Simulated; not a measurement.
Input (wB97M-V/def2-TZVPD):

Input for the program:
```yaml
crystal:
  periodic: [false, false, false]
  atoms:
    - {symbol: F, position_ang: [2.00227557, 0.56297904, 0.20717818]}
    - {symbol: C, position_ang: [0.70143889, 0.27761362, 0.08660147]}
    - {symbol: C, position_ang: [-0.31966721, 1.10845333, 0.17595132]}
    - {symbol: C, position_ang: [-1.57362914, 0.31491680, -0.03071543]}
    - {symbol: O, position_ang: [-1.14134180, -1.04171331, -0.24382719]}
    - {symbol: C, position_ang: [0.27699489, -1.12998021, -0.18202879]}
    - {symbol: H, position_ang: [-0.28214297, 2.16986009, 0.36313685]}
    - {symbol: H, position_ang: [-2.14569109, 0.64937507, -0.90382023]}
    - {symbol: H, position_ang: [-2.24052591, 0.34543763, 0.83862131]}
    - {symbol: H, position_ang: [0.68141310, -1.50960756, -1.12846102]}
    - {symbol: H, position_ang: [0.58637662, -1.81419128, 0.61768561]}
basis:
  gaussian:
    orbitals: def2-TZVPD
hamiltonian:
  xc: {name: wB97M-V}
output: {forces: true}
```

Output:

```
Functional definition: wB97M-V
integrals: 0.28 GiB planned
1332 factors; their error is unknown
integrals: 0.32 GiB planned
466 factors; integrals over basis functions are off by at most 2.1e-5 eV
mean field: 2.54 GiB planned
mean field evaluation 1: about -8988.7648 eV, gradient 4.5e1 eV
mean field evaluation 2: about -8990.1740 eV, gradient 3.8e1 eV
mean field evaluation 4: about -8992.7149 eV, gradient 2.2e0 eV
mean field evaluation 8: about -8992.7401 eV, gradient 7.0e-2 eV
mean field evaluation 16: about -8992.7164 eV, gradient 1.0e-2 eV
mean field -8992.71641544 eV, -330.4762327852 hartree, gradient 5.1e-5 eV, S^2 0.000000; 0 other end points of the search recorded, 0 dependent functions left out
the calculation of the forces begins
reference -8992.71648029 eV, -330.4762351686 hartree; 23, 23 occupied and 250, 250 virtual orbitals, 1332 factors
Total energy: -8992.71648029 eV, -330.4762351686 hartree
Atom 0 at     2.002276     0.562979     0.207178 Å, force    -0.107825    -0.028771    -0.010887 eV/Å
Atom 1 at     0.701439     0.277614     0.086601 Å, force    -0.128612     0.120184     0.013964 eV/Å
Atom 2 at    -0.319667     1.108453     0.175951 Å, force     0.150599    -0.105810    -0.010260 eV/Å
Atom 3 at    -1.573629     0.314917    -0.030715 Å, force     0.000424    -0.108752    -0.018947 eV/Å
Atom 4 at    -1.141342    -1.041713    -0.243827 Å, force     0.086606     0.128773     0.027176 eV/Å
Atom 5 at     0.276995    -1.129980    -0.182029 Å, force    -0.050910    -0.051371    -0.011732 eV/Å
Atom 6 at    -0.282143     2.169860     0.363137 Å, force     0.014225    -0.002151     0.000399 eV/Å
Atom 7 at    -2.145691     0.649375    -0.903820 Å, force     0.045344    -0.026235     0.035190 eV/Å
Atom 8 at    -2.240526     0.345438     0.838621 Å, force     0.049273    -0.013643    -0.036996 eV/Å
Atom 9 at     0.681413    -1.509608    -1.128461 Å, force    -0.031446     0.037849     0.040663 eV/Å
Atom 10 at     0.586377    -1.814191     0.617686 Å, force    -0.027678     0.049926    -0.028570 eV/Å
Dipole moment:    -0.089921     0.169443     0.024662 e Å
```
